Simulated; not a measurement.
# HfS2: a form to analyse

This cell was written in a non-standard basis with a shifted origin.

```
CELL_PARAMETERS angstrom
      0.45296    -3.38477    -0.94414
      3.26813    -3.36643    13.63670
     -7.73629     4.39744   -19.47657
ATOMIC_POSITIONS crystal
  Hf 0.11469 0.51410 0.57610
  Hf 0.61469 0.01410 0.57610
  S  0.61469 0.01410 0.16956
  S  0.11469 0.51410 0.16956
  S  0.11469 0.51410 0.31594
  S  0.61469 0.01410 0.31594
```

Task: Reduce this cell to its standard setting and name the space group.

Result: Trigonal, point group 3m, Pearson symbol hR3; the primitive cell holds 3 atoms. Sites, in one of the equivalent choices of origin:

Space group R3m, hexagonal axes (No. 160); a = 3.543 Å, b = 3.543 Å, c = 21.413 Å, α = 90.00°, β = 90.00°, γ = 120.00°

```csv
atom,site,symmetry,x,y,z
Hf,3a,3m,0.0000,0.0000,0.0000
S,3a,3m,0.0000,0.0000,0.7398
S,3a,3m,0.0000,0.0000,0.5935
```

The structure was relaxed: PBE, not spin-polarised, no dispersion term. This is a model phase: the elements were set into a structure type, and it need not exist. Worked out with spglib and pymatgen to 0.01 Å.
